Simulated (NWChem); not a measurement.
CH4BF2N; SMILES NB(F)CF

```xyz
9

N      1.3683     0.6296    -0.0004
B     -0.0194     0.5721    -0.0004
F     -0.7538     1.6954     0.0006
C     -0.7703    -0.8206    -0.0018
F      0.1314    -1.8707     0.0010
H      1.9126    -0.2230    -0.0008
H      1.8991     1.4899     0.0005
H     -1.4251    -0.9117    -0.8884
H     -1.4303    -0.9112     0.8809
```
Atoms are numbered in this order, from 1.

All runs: NWChem. Pople sets run with spherical d functions. Coordinates come from a PBE0/def2-SVP optimisation. Atomic charges in e: unrestrained fits to the electrostatic potential beside Mulliken populations; buried atoms are poorly determined by the fit.

For level B3LYP/def2-SVP:

ESP N1: -0.77
Mulliken N1: -0.07
ESP B2: 0.50
Mulliken B2: -0.05
Mulliken F3: -0.13
Mulliken C4: 0.25
Mulliken F5: -0.30

Question: What are these values for level Hartree-Fock/6-31G*?

Answer: 
| Quantity | Value |
|---|---|
| ESP N1 | -1.02 |
| Mulliken N1 | -0.95 |
| ESP B2 | 0.74 |
| Mulliken B2 | 0.81 |
| Mulliken F3 | -0.42 |
| Mulliken C4 | -0.09 |
| Mulliken F5 | -0.47 |
